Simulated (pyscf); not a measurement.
Structures and frequencies: ωB97X-D3(BJ)/def2-SVP in PySCF.

**Question.** What is the homolytic dissociation enthalpy (298 K, ωB97M-D3(BJ)/def2-TZVP) of the Si–Si bond of H₃Si–SiH₂–Si(SiH₃)(SiH₃)–SiH(SiH₃)–SiH₃, to H₃Si–SiH₂–Si•(SiH₃)–SiH₃ + H₃Si–SiH•–SiH₃?

**Answer.** Si–Si to H₃Si–SiH₂–Si•(SiH₃)–SiH₃ + H₃Si–SiH•–SiH₃: 71.2 kcal/mol. The 7 functionals that were run give +62.6 (PBE) to +74.9 kcal/mol (ωB97X-D3(BJ)). Other isomers of H₃Si–SiH₂–Si•(SiH₃)–SiH₃, H₃Si–SiH•–SiH₃ were not searched in full and may lie lower.
